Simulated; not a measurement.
Input for the program: R-wB97X-V/def2-TZVPP on ClHSeTe (SMILES Cl[Te][SeH]), a point of a torsion scan. Elements past Kr take the def2 small-core potentials; no spin–orbit coupling.

Input for the program:
```yaml
crystal:
  periodic: [false, false, false]
  atoms:
    - {symbol: Cl, position_ang: [2.05891177, -0.71897555, 0.12827985]}
    - {symbol: Te, position_ang: [0.86591670, 1.23038633, -0.31410666]}
    - {symbol: Se, position_ang: [-1.37959637, 0.37896515, 0.44057708]}
    - {symbol: H, position_ang: [-2.11676790, 1.20596946, -0.48568189]}
basis:
  gaussian:
    orbitals: def2-TZVPP
hamiltonian:
  xc: {name: wB97X-V}
scf: {lower_state_search: off}
```

The head of its log:

```
WARN dft: RAYON_NUM_THREADS=1 ignored (pool sized by the plan → 1); use --threads N
Functional definition: wB97X-V
these checks for a lower state are left out or cut short: stability, starts, cluster_reference, orbital_swaps, neighbouring_geometries, increment
integrals: 0.12 GiB planned
1189 factors; their error is unknown
integrals: 0.15 GiB planned
200 factors; integrals over basis functions are off by at most 8.5e-5 eV
mean field: 0.98 GiB planned
mean field evaluation 1: about -85173.6481 eV, gradient 1.7e1 eV
mean field evaluation 2: about -85174.0508 eV, gradient 1.3e1 eV
```

Problem. Give the final energy of this run.

Solution. -3130.1148 hartree.
